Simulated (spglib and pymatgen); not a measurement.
Ba$_{2}$Mg$_{3}$H$_{10}$: a form to analyse

Space group C2/m (No. 12); a = 17.9710 Å, b = 5.8521 Å, c = 7.8637 Å, α = γ = 90.00°, β = 111.96°

```csv
atom,site,symmetry,x,y,z
Ba,4i,m,0.2856,0.0000,0.6945
Ba,4i,m,0.3851,0.0000,0.2764
Mg,4i,m,0.0734,0.0000,0.4454
Mg,4i,m,0.1731,0.0000,0.0118
Mg,4g,2,0.0000,0.2547,0.0000
H,8j,1,0.1093,0.2587,0.0165
H,8j,1,0.1501,0.2355,0.4844
H,4i,m,0.0232,0.0000,0.1769
H,4i,m,0.1347,0.0000,0.7451
H,4i,m,0.2321,0.0000,0.2725
H,4i,m,0.0235,0.5000,0.1800
H,4h,2,0.5000,0.2819,0.5000
H,4e,-1,0.2500,0.2500,0.0000
```

### Question
List the spots of the zero-order Laue zone for the beam along [001].

### Answer
one of each Friedel pair, out to 0.48 1/Å (kinematic intensities, thin crystal, no double diffraction; above 0.5 % of the strongest):

```csv
hkl,g (1/Å),d (Å),I (%)
200,0.120,8.333,15
110,0.181,5.522,14
1 -1 0,0.181,5.522,14
400,0.240,4.167,1.7
310,0.248,4.029,26
3 -1 0,0.248,4.029,26
020,0.342,2.926,100
600,0.360,2.778,1.0
220,0.362,2.761,19
2 -2 0,0.362,2.761,19
420,0.418,2.395,6.3
4 -2 0,0.418,2.395,6.3
710,0.453,2.205,2.8
7 -1 0,0.453,2.205,2.8
800,0.480,2.083,6.7
```

The structure is the DFT-relaxed one (GGA, GGA+U or r2SCAN) of Materials Project entry mp-733604. (spglib and pymatgen; tolerance 0.01 Å.)
